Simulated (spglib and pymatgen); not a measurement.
La4As2(S2O)3 structure problem

```yaml
crystal:
  lattice:
    - [-6.07709, 9.60157, 2.95351]
    - [6.07709, -9.60157, 2.95351]
    - [6.07709, 9.60157, -2.95351]
  atoms:
    - { symbol: La, position: [0.78050, 0.60980, 0.38630] }
    - { symbol: La, position: [0.22350, 0.39420, 0.61370] }
    - { symbol: La, position: [0.28050, 0.89420, 0.17070] }
    - { symbol: La, position: [0.72350, 0.10980, 0.82930] }
    - { symbol: La, position: [0.07670, 0.60320, 0.67550] }
    - { symbol: La, position: [0.92770, 0.40120, 0.32450] }
    - { symbol: La, position: [0.57670, 0.90120, 0.47350] }
    - { symbol: La, position: [0.42770, 0.10320, 0.52650] }
    - { symbol: As, position: [0.27890, 0.50790, 0.01940] }
    - { symbol: As, position: [0.48850, 0.25950, 0.98060] }
    - { symbol: As, position: [0.77890, 0.75950, 0.77100] }
    - { symbol: As, position: [0.98850, 0.00790, 0.22900] }
    - { symbol: S, position: [0.27520, 0.62810, 0.91110] }
    - { symbol: S, position: [0.71700, 0.36410, 0.08890] }
    - { symbol: S, position: [0.77520, 0.86410, 0.64710] }
    - { symbol: S, position: [0.21700, 0.12810, 0.35290] }
    - { symbol: S, position: [0.63650, 0.67200, 0.28170] }
    - { symbol: S, position: [0.39030, 0.35480, 0.71830] }
    - { symbol: S, position: [0.13650, 0.85480, 0.96450] }
    - { symbol: S, position: [0.89030, 0.17200, 0.03550] }
    - { symbol: S, position: [0.92250, 0.70030, 0.62640] }
    - { symbol: S, position: [0.07390, 0.29610, 0.37360] }
    - { symbol: S, position: [0.42250, 0.79610, 0.22220] }
    - { symbol: S, position: [0.57390, 0.20030, 0.77780] }
    - { symbol: O, position: [0.59030, 0.24660, 0.34370] }
    - { symbol: O, position: [0.90290, 0.24660, 0.65630] }
    - { symbol: O, position: [0.09030, 0.74660, 0.34370] }
    - { symbol: O, position: [0.40290, 0.74660, 0.65630] }
    - { symbol: O, position: [0.74550, 0.24550, 0.50000] }
    - { symbol: O, position: [0.24550, 0.74550, 0.50000] }
```

Question: Give it as an XYZ file.

Answer: 
```xyz
30
Lattice="-6.0771 9.6016 2.9535 6.0771 -9.6016 2.9535 6.0771 9.6016 -2.9535" Properties=species:S:1:pos:R:3 pbc="T T T"
La     1.3102     5.3481     2.9653
La     4.7669     4.2535     0.0118
La     4.7669    -4.2535     2.9653
La     1.3102    13.8551     0.0118
La     7.3047     1.4306     0.0130
La    -1.2276     8.1709     2.9665
La     4.8495     1.4306     2.9665
La     1.2276     8.1709     0.0130
As     1.5095    -2.0125     2.2665
As     4.5675    11.6141    -0.6870
As     4.5675     7.5891     2.2665
As    -4.5675    11.6141     2.2665
S      7.6814     5.3596    -0.0230
S     -1.6044     4.2420     2.9305
S      4.4727     5.3596     2.9305
S      1.6044     4.2420    -0.0230
S      1.9277     2.3639     3.0327
S      4.1494     7.2377     0.0792
S     10.2265     2.3639     0.0792
S     -4.1494     7.2377     3.0327
S      2.4564     8.1479     2.9429
S      3.6207     1.4537    -0.0106
S      3.6207    -1.4537     2.9429
S      2.4564    11.0552    -0.0106
O      0.0000     6.6001     1.4567
O      0.0000    12.6030     1.4567
O      6.0771    -3.0015     1.4567
O      6.0771     3.0015     1.4567
O      0.0000     9.6016     1.4502
O      6.0771     0.0000     1.4502
```

Coordinates from mp-1223194 of the Materials Project (computed, not measured). (spglib and pymatgen; tolerance 0.01 Å.)
